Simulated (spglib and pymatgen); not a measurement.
# Rb(FeAs)$_{2}$: one structure

Rb(FeAs)2: tetragonal, a = 3.6381 Å, b = 3.6381 Å, c = 15.4226 Å, α = 90.00°, β = 90.00°, γ = 90.00°.

### Question
Compute d for (1 -2 2) and (3 -1 3) and their interplanar angle.

### Answer
d(1 -2 2) = 1.592 Å, d(3 -1 3) = 1.123 Å, angle between normals 43.9°; both lie in the zone [-4 3 5].

### Question
Compute d for (-1 2 1) and (-2 1 2) and their interplanar angle.

### Answer
d(-1 2 1) = 1.618 Å, d(-2 1 2) = 1.592 Å, angle between normals 36.9°; both lie in the zone [101].

### Question
Compute d for (213) and (3 -1 1) and their interplanar angle.

### Answer
d(213) = 1.551 Å, d(3 -1 1) = 1.147 Å, angle between normals 46.0°; both lie in the zone [4 7 -5].

The structure is the DFT-relaxed one (GGA, GGA+U or r2SCAN) of Materials Project entry mp-975359. Worked out with spglib and pymatgen to 0.01 Å.
